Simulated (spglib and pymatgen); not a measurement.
**NdSi₃Ru structure problem**

An unreduced description of a crystal follows.

```yaml
crystal:
  lattice:
    - [2.10851, -6.32553, 4.96162]
    - [-2.10851, -2.10851, 14.88488]
    - [-4.21702, 0.00000, 9.92325]
  atoms:
    - { symbol: Nd, position: [0.99033, 0.26304, 0.85056] }
    - { symbol: Nd, position: [0.49033, 0.76304, 0.85056] }
    - { symbol: Ru, position: [0.16187, 0.74841, 0.19365] }
    - { symbol: Ru, position: [0.66187, 0.24841, 0.19365] }
    - { symbol: Si, position: [0.85918, 0.65649, 0.08826] }
    - { symbol: Si, position: [0.35918, 0.15649, 0.08826] }
    - { symbol: Si, position: [0.28005, 0.39387, 0.43001] }
    - { symbol: Si, position: [0.10918, 0.90649, 0.58826] }
    - { symbol: Si, position: [0.78005, 0.89387, 0.43001] }
    - { symbol: Si, position: [0.60918, 0.40649, 0.58826] }
```

**Question.** Reduce this cell to its standard setting and name the space group.

**Answer.** Tetragonal, point group 4mm, Pearson symbol tI10; the primitive cell holds 5 atoms. Sites, in one of the equivalent choices of origin:

Space group I4mm (No. 107); a = b = 4.2170 Å, c = 9.9232 Å, α = β = γ = 90.00°

| atom | site | symmetry | x | y | z |
|---|---|---|---|---|---|
| Nd | 2a | 4mm | 0.0000 | 0.0000 | 0.9984 |
| Si | 2a | 4mm | 0.0000 | 0.0000 | 0.4189 |
| Si | 4b | 2mm. | 0.0000 | 0.5000 | 0.2607 |
| Ru | 2a | 4mm | 0.0000 | 0.0000 | 0.6553 |

Structure: Materials Project mp-1069041, relaxed with DFT. Analysis: spglib and pymatgen, 0.01 Å.
